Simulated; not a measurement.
Output of an unnamed-code run (abridged):

```
WARN basis.ecutwfc = 420 eV, the default
Pseudopotentials: kind: paw
Pseudopotential: Ru, paw, valence charge 16
Pseudopotential: Pt, paw, valence charge 18
Crystal: 2 atoms, lattice volume = 29.527 Å³
Basis set: ecut = 420 eV, 585 PW (Γ), exchange–correlation on 40×40×54 points (8 copies of the dense FFT grid, shifted against one another)
Bands: 21, of which v1, the nominal top of the filled ones, is band 17 counted from 1 (16 counted from 0)
Symmetry: 1 space group operations
Space group: P1 (ITA 1), of the structure as read, at distance tolerance 3.1e-5 Å
k-points: 244 of 486 (time reversal used)
PAW frozen core: Ru, regenerated for the run's functional, and the local potential with it
PAW frozen core: Pt, regenerated for the run's functional, and the local potential with it
Initial density: superposition of atomic densities (chi_scale 0.1, normalization cell, long waves kept (reshape's long-wave potential 0.00 eV rms))
Initial wavefunctions: pseudopotential atomic-orbital guess
Eigensolver: davidson
Functional: x = pbesol(κ = 0.804, μ = 0.12345679012345678), c = pbesol(β = 0.046)
SCF iter   1: F=—  HF=-18203.228953 eV  |F-HF|=—  |Δ(HF+E_count)|=         —  Δρ=1.29e-1  dr2=6.24e0  ethr=3.10e-3  ⟨swp⟩=4.2  Hψ=19577  notcnv=0
all-band conjugate gradients solve this SCF's bands
preconditioner: auto → none
SCF iter   2: F=—  HF=-18202.260946 eV  |F-HF|=—  |Δ(HF+E_count)|=   9.68e-1  Δρ=7.95e-2  dr2=2.83e0  ethr=3.10e-3  ⟨swp⟩=2.5  Hψ=9932  notcnv=0
SCF iter   3: F=—  HF=-18201.736490 eV  |F-HF|=—  |Δ(HF+E_count)|=   5.24e-1  Δρ=9.37e-3  dr2=1.12e-2  ethr=3.10e-3  ⟨swp⟩=2.0  Hψ=8258  notcnv=0
SCF iter   4: F=—  HF=-18201.734492 eV  |F-HF|=—  |Δ(HF+E_count)|=   2.00e-3  Δρ=2.47e-3  dr2=2.17e-3  ethr=3.29e-5  ⟨swp⟩=2.4  Hψ=11034  notcnv=0
SCF iter   5: F=—  HF=-18201.734391 eV  |F-HF|=—  |Δ(HF+E_count)|=   1.00e-4  Δρ=5.70e-4  dr2=6.24e-5  ethr=6.37e-6  ⟨swp⟩=1.0  Hψ=5124  notcnv=0
SCF iter   6: F=—  HF=-18201.734387 eV  |F-HF|=—  |Δ(HF+E_count)|=   4.11e-6  Δρ=1.37e-4  dr2=3.64e-6  ethr=1.83e-7  ⟨swp⟩=2.0  Hψ=7806  notcnv=0
SCF iter   7: F=—  HF=-18201.734386 eV  |F-HF|=—  |Δ(HF+E_count)|=   6.75e-7  Δρ=2.14e-5  dr2=1.15e-7  ethr=1.07e-8  ⟨swp⟩=2.1  Hψ=7451  notcnv=0
SCF iter   8: F=-18201.734386 eV  HF=-18201.734386 eV  |F-HF|=6.74e-8  |Δ(HF+E_count)|=   8.50e-9  Δρ=1.11e-5  dr2=7.74e-8  ethr=2.94e-10  ⟨swp⟩=4.3  Hψ=17856  notcnv=0
SCF 1 converged in 8 iterations: F = -18201.734386 eV  dr2 = 7.74e-8
SCF converged after 8 iterations
Free energy (F): -18201.734386 eV
Harris-Foulkes:  -18201.734386 eV  (|F-HF|=6.74e-8)
Internal energy: -18201.633722 eV  (E = F + TS)
E sigma→0 (E₀):  -18201.684054 eV
Entropy (-TS):   -0.100665 eV (-50.332 meV/atom)
Fermi energy:    22.547419 eV
--- Per-component energies (eV) ---
  E_band       = -217.607388
  E_kinetic    = 1053.677929
  E_local      = -2771.819806  (includes V_loc(G=0)·N_el)
  E_nonlocal   = 622.156625
  E_hartree    = 984.996569
  E_xc         = -399.241002
  E_vxc        = -484.275430  (∫ρ·V_xc dr)
  E_paw        = -12786.098196  (= ΣΔE_a)
  E_vpaw       = -607.340400  (= ΣTr[D̂ρ^β])
  E_aug_tail   = 0.001796  (compensation charges beyond the density's cutoff)
  E_ewald      = -4905.847964
  E_core_change = 0.540328  (= ΣΔE_core)
  E_smearing   = -0.100665  (= −TS)
  E_closure    = -0.000000  (closes the sum)
  Σ components = -18201.734386   (vs F -18201.734386, Δ=0.00e0)
--- Forces (eV/Å), atoms counted from 1 ---
  atom   1  Ru     0.61059935    -0.06693949    -0.13527201
  atom   2  Pt    -0.61060162     0.06693971     0.13542361
  max |Σ_I F_I| component: 1.52e-4 eV/Å
--- Stress (GPa, compression-positive) ---
      -11.105100      -0.194267      -0.418893
       -0.194267     -10.881425       0.047400
       -0.418893       0.047400     -10.667667
  P = ⅓ Tr σ = -10.8847 GPa (-108.847 kbar)
  The stress holds the Pulay correction. Without it, at fixed plane waves, as pw.x and ABINIT print it: P = -11.0184 GPa
--- Band table (eV; the first three rows and the last of 244) ---
  k-point 0: bands = ["-76.6050", "-50.2441", "-30.7166", "-30.5483", "-30.5405", "-20.2565", "-20.0025", "-19.9993", "13.0978", "15.7850", "16.0212", "19.0038", "19.0904", "19.3770", "21.0902", "21.4348", "23.4370", "23.6164", "23.7370", "24.7295", "33.1653"]…
  k-point 1: bands = ["-76.6050", "-50.2442", "-30.7155", "-30.5481", "-30.5404", "-20.2629", "-20.0031", "-19.9998", "13.4321", "15.9790", "16.1359", "19.0944", "19.1803", "19.3300", "21.1139", "21.1428", "23.2307", "23.2742", "23.3768", "23.4072", "34.9536"]…
  k-point 2: bands = ["-76.6050", "-50.2444", "-30.7133", "-30.5477", "-30.5401", "-20.2757", "-20.0043", "-20.0008", "14.2749", "16.4219", "16.4749", "18.6244", "19.6549", "19.7733", "20.1470", "21.2354", "21.4755", "22.3519", "22.3789", "23.2050", "37.0872"]…
  k-point 243: bands = ["-76.5913", "-50.1958", "-30.8054", "-30.6842", "-30.5578", "-20.4303", "-20.2183", "-20.0183", "16.3017", "16.8947", "17.8446", "18.3456", "18.8639", "19.5216", "20.2401", "20.5094", "22.2659", "22.9191", "23.9951", [...]
```

The structure:

```
CELL_PARAMETERS angstrom
      2.74633     0.00000     0.00000
      0.00000     2.74633     0.00000
      0.00000     0.00000     3.91487
ATOMIC_POSITIONS crystal
  Ru 0.97906 0.00229 0.00204
  Pt 0.52094 0.49772 0.49796
```

Problem. Reconstruct the input of this run.

Solution. Other spellings and defaults could give the same log, and not every line can be read from it. The input that was run (DFT, PBEsol, plane waves, PAW files made with PBE):

Input for the unnamed code:
```yaml
# RuPt
crystal:
  lattice:
    - [2.74633000, 0.00000000, 0.00000000]
    - [0.00000000, 2.74633000, 0.00000000]
    - [0.00000000, 0.00000000, 3.91487000]
  atoms:
    - { symbol: Ru, position: [-0.02093900, 0.00228500, 0.00204300] }
    - { symbol: Pt, position: [0.52093900, 0.49771500, 0.49795700] }
kpoints:
  mp_grid: { grid: [9, 9, 6] }
hamiltonian:
  xc: pbesol
  pseudopotentials: { paw: { folder: ./paw }, kind: paw }
scf:
  occupations: { method: fermi_dirac, width: 0.1 eV }
output:
  forces: true
  eigenvalues: true
  stress: true
```

The starting cell comes from a database of computed structures (which also holds hypothetical and non-ambient phases and stackings), without a prior relaxation at this level. Its atoms were displaced at random from the sites of space group no. 123. Spin-orbit coupling is off. Spin polarisation is off. With a pressure of about -11 GPa the cell is away from its equilibrium volume at this level. The unnamed code's pressure includes its estimate of the finite-basis (Pulay) stress.

The unnamed code is an electronic-structure program.
